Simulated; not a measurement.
A set of related cells and their size of the site moment on Fe.

Cell A: FeNi (P4/mmm), 2 atoms in the cell, k-point mesh 18×18×14 on the run's own vectors.
```xyz
2
Lattice="2.5151 0.0000 0.0000 0.0000 2.5151 0.0000 0.0000 0.0000 3.5791" Properties=species:S:1:pos:R:3 pbc="T T T"
Fe     0.0000     0.0000     0.0000
Ni     1.2576     1.2576     1.7895
```

Cell B: FePt (P4/mmm), 2 atoms in the cell, k-point mesh 18×18×14 on the run's own vectors.
```
CELL_PARAMETERS angstrom
      2.73087     0.00000     0.00000
      0.00000     2.73087     0.00000
      0.00000     0.00000     3.76372
ATOMIC_POSITIONS crystal
  Fe 0.00000 0.00000 0.00000
  Pt 0.50000 0.50000 0.50000
```

All numbers come from an electronic-structure code, plane waves with PAW, the program's default PAW set, cutoff 500 eV. The structures are at rest with PBE; other levels are single points on them. Neutral cells; Fermi-Dirac smearing of at most 0.10 eV in the solids, energies taken to zero width. The lattices are those relaxed with PBE, so at other levels the solids can be strained. The runs are scalar-relativistic, without spin-orbit coupling. No search over spin orders was made beyond those shown. A dispersion term ran beside these levels; it doesn't touch the electrons. Spin density integrated in a sphere around each atom; mean over the atoms, with the range where they differ.

**Question.** Give the size of the site moment on Fe (μB) at the level r2SCAN, cell by cell.

**Answer.** 
```csv
cell,r2SCAN
A,2.97
B,3.30
```

With r2SCAN the value of B exceeds that of A by 0.33 μB.
